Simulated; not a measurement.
Zero-point energy: MP2/6-31G* against CCSD(T) for 12 period-2 species (kcal/mol; each level at its own relaxed geometries; where no basis is named, def2-TZVP; correlated levels with the program's default frozen cores; DFT functionals carry a dispersion term only where D3 is named; B3LYP without a tag has the VWN-RPA local term).

| species | quantity | MP2/6-31G* | B3LYP/6-31G* | MP2 | CCSD(T) | MP2/6-31G* − CCSD(T) |
|---|---|---|---|---|---|---|
| BH3, singlet | harmonic zero-point energy | 17.07 | 16.64 | 16.80 | 16.55 | +0.53 |
| [CH2F]+, singlet | harmonic zero-point energy | 17.52 | 17.08 | 17.25 | 16.99 | +0.52 |
| CH3B, B=C (C2v), singlet | harmonic zero-point energy | 21.41 | 21.13 | 21.08 | 20.85 | +0.56 |
| CH3 (charge +1), singlet | harmonic zero-point energy | 20.39 | 19.83 | 20.00 | 19.69 | +0.70 |
| hydrogen peroxide, singlet | harmonic zero-point energy | 16.48 | 16.48 | 16.58 | 16.48 | 0.00 |
| OH2, singlet | harmonic zero-point energy | 13.48 | 13.28 | 13.40 | 13.36 | +0.12 |
| hydrogen cyanide, singlet | harmonic zero-point energy | 9.99 | 10.33 | 9.95 | 10.01 | -0.02 |
| [BHF]+, singlet | harmonic zero-point energy | 8.73 | 8.56 | 8.63 | 8.54 | +0.19 |
| CH3F, singlet | harmonic zero-point energy | 25.43 | 24.79 | 25.09 | 24.79 | +0.64 |
| acetylene, singlet | harmonic zero-point energy | 16.14 | 16.71 | 16.55 | 16.46 | -0.31 |
| [C(O)H]+, singlet | harmonic zero-point energy | 10.19 | 10.38 | 10.10 | 10.16 | +0.03 |
| ammonia, singlet | harmonic zero-point energy | 22.14 | 21.67 | 21.73 | 21.53 | +0.61 |

Over these rows MP2/6-31G* lies above CCSD(T) in 9 and below it in 2. Mean signed difference +0.30 kcal/mol (median +0.35), mean absolute 0.35 kcal/mol. Range: -0.31 (acetylene, singlet) to +0.70 (CH3 (charge +1), singlet); the mean absolute value is 2.1 % of the mean CCSD(T) value. Mean absolute difference of the other levels: B3LYP/6-31G* 0.14, MP2 0.17. Closest to frozen-core CCSD(T)/def2-TZVP on these rows: B3LYP/6-31G* (levels within 20 % of the best count alike); MP2 shares the basis and frozen core of the reference.

CCSD(T) is a level with limits of its own, so these are differences from it and not errors. How the rows were picked: each rests on the lowest structure that CCSD(T) found for a species, here main-group singlets alone, and only if it has the bonds drawn (isomer and cluster sets apart). 15 such values of this class stand on points that pass the checks (modes over 15 cm⁻¹, clear bonding, no singlet with degenerate open orbitals and, where defined, T1 under 0.022 for singlets or 0.03 for open shells and <S²> within 0.1 of the pure value); d metals and atoms beyond krypton are not taken. For 13 of them MP2/6-31G* reaches like points (same bonds, angles within 12°, torsions within 30°, angle sums at three-coordinate atoms within 8°) that pass too; the other 2 are left out, so the spread may be understated. These 12, one a species, are a random draw from those not tabulated elsewhere. Differences are taken before rounding.
